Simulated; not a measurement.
Related cells compared by their band gap.

Cell A: B13C2 (R-3m), 15 atoms in the cell; this is a cell whose start was taken from, or built on, an entry of a structure database, and that this text hasn't matched to a measured one, k-point mesh 8×8×8 on the run's own vectors.
```xyz
15
Lattice="2.8279 1.6327 4.0393 -2.8279 1.6327 4.0393 0.0000 -3.2653 4.0393" Properties=species:S:1:pos:R:3 pbc="T T T"
B     -1.3724     0.7924     4.3411
B      1.3724    -0.7924     7.7769
B      1.3724     0.7924     4.3411
B     -1.3724    -0.7924     7.7769
B      0.0000    -1.5847     4.3411
B      0.0000     1.5847     7.7769
B     -0.8943     0.5163     1.3714
B      0.8943    -0.5163    10.7466
B      0.8943     0.5163     1.3714
B     -0.8943    -0.5163    10.7466
B      0.0000    -1.0326     1.3714
B      0.0000     1.0326    10.7466
C      0.0000     0.0000     4.6149
C      0.0000     0.0000     7.5031
B      0.0000     0.0000     6.0590
```

Cell B: B4C (Cm), 15 atoms in the cell; this is a cell whose start was taken from, or built on, an entry of a structure database, and that this text hasn't matched to a measured one, k-point mesh 8×8×8 on the run's own vectors.
```
CELL_PARAMETERS angstrom
     -4.38778     2.80265    -0.05061
     -4.38778    -2.80265    -0.05061
     -2.48838     0.00000     4.40091
ATOMIC_POSITIONS crystal
  B  0.19128 0.19128 0.68469
  B  0.80815 0.80815 0.31565
  B  0.19732 0.68411 0.19724
  B  0.80465 0.31312 0.80169
  B  0.68411 0.19732 0.19724
  B  0.31312 0.80465 0.80169
  C  0.00458 0.00458 0.32137
  B  0.99330 0.99330 0.65886
  B  0.00365 0.32560 0.01178
  B  0.99534 0.67053 0.99157
  B  0.32560 0.00365 0.01178
  B  0.67053 0.99534 0.99157
  C  0.38054 0.38054 0.39230
  C  0.62594 0.62594 0.61506
  B  0.50187 0.50187 0.50749
```

All numbers come from an electronic-structure code, plane waves with PAW, its PAW set soft_1, cutoff 500 eV. The structures are at rest with PBE; other levels are single points on them. Neutral cells; Fermi-Dirac smearing of at most 0.05 eV in the solids, energies taken to zero width. The lattices are those relaxed with PBE, so at other levels the solids can be strained. Cells are local rest points, mostly with their start's symmetry. A dispersion term ran beside these levels; it doesn't touch the electrons. Gaps are highest filled to lowest empty Kohn-Sham level on the run's k-point mesh, states of defects and surfaces included; edges off the mesh make the true gap smaller, and under 0.08 eV counts as none; a gap is called direct where the least direct separation is within 0.02 eV of it.

Give the band gap (eV) at the level r2SCAN, cell by cell.


```csv
cell,r2SCAN
A,none
B,3.19 (indirect)
```

With r2SCAN the value of B exceeds that of A by 3.19 eV.
